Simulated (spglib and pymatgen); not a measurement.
```cif
data_Ho4Mg8
_chemical_formula_sum 'Ho4 Mg8'
_space_group_name_H-M_alt 'P63/mmc'
_space_group_IT_number 194
_space_group_name_Hall '-P 6c 2c'
_cell_length_a 6.00318
_cell_length_b 6.00318
_cell_length_c 9.77897
_cell_angle_alpha 90.000
_cell_angle_beta 90.000
_cell_angle_gamma 120.000
loop_
_atom_site_label
_atom_site_type_symbol
_atom_site_symmetry_multiplicity
_atom_site_Wyckoff_symbol
_atom_site_fract_x
_atom_site_fract_y
_atom_site_fract_z
_atom_site_occupancy
Ho1 Ho 4 f 0.66667 0.33333 0.06382 1
Mg1 Mg 6 h 0.17093 0.34186 0.25000 1
Mg2 Mg 2 a 0.00000 0.00000 0.00000 1
```

Q: List the strongest reflections for Cu Kα radiation (λ = 1.54184 Å).

A: Simulated powder pattern, Cu Kα, λ = 1.54184 Å (kinematic, ideal powder, no thermal factors, no anomalous dispersion; the 30 strongest lines at most, above 1 %, up to 2θ = 90°):

| 2θ (°) | d (Å) | I/Imax (%) | hkl |
|---|---|---|---|
| 17.06 | 5.199 | 44 | (1 0 -1 0) |
| 18.14 | 4.889 | 24 | (0002) |
| 19.34 | 4.590 | 31 | (1 0 -1 1) |
| 25.00 | 3.562 | 22 | (1 0 -1 2) |
| 29.76 | 3.002 | 80 | (1 1 -2 0) |
| 32.42 | 2.762 | 100 | (1 0 -1 3) |
| 34.50 | 2.599 | 16 | (2 0 -2 0) |
| 35.08 | 2.558 | 76 | (1 1 -2 2) |
| 35.74 | 2.512 | 29 | (2 0 -2 1) |
| 44.58 | 2.032 | 20 | (2 0 -2 3) |
| 46.20 | 1.965 | 6.7 | (2 1 -3 0) |
| 47.18 | 1.926 | 7.2 | (2 1 -3 1) |
| 49.81 | 1.831 | 20 | (1 0 -1 5) |
| 50.03 | 1.823 | 8.1 | (2 1 -3 2) |
| 52.83 | 1.733 | 17 | (3 0 -3 0) |
| 54.53 | 1.683 | 45 | (2 1 -3 3) |
| 56.32 | 1.633 | 20 | (3 0 -3 2) |
| 59.11 | 1.563 | 23 | (2 0 -2 5) |
| 61.82 | 1.501 | 17 | (2 2 -4 0) |
| 65.00 | 1.435 | 5.3 | (2 2 -4 2) |
| 65.13 | 1.432 | 6.2 | (1 1 -2 6) |
| 67.58 | 1.386 | 17 | (2 1 -3 5) |
| 67.88 | 1.381 | 4.8 | (2 0 -2 6) |
| 71.55 | 1.319 | 20 | (3 1 -4 3) |
| 83.25 | 1.161 | 9.5 | (3 1 -4 5) |
| 85.61 | 1.134 | 8.6 | (4 1 -5 0) |
| 85.84 | 1.132 | 8.5 | (1 1 -2 8) |
| 86.99 | 1.120 | 13 | (3 2 -5 3) |
| 88.47 | 1.105 | 11 | (4 1 -5 2) |
| 88.58 | 1.104 | 6.2 | (2 2 -4 6) |

Structure: Materials Project mp-13499, relaxed with DFT. By spglib and pymatgen, symprec 0.01 Å.
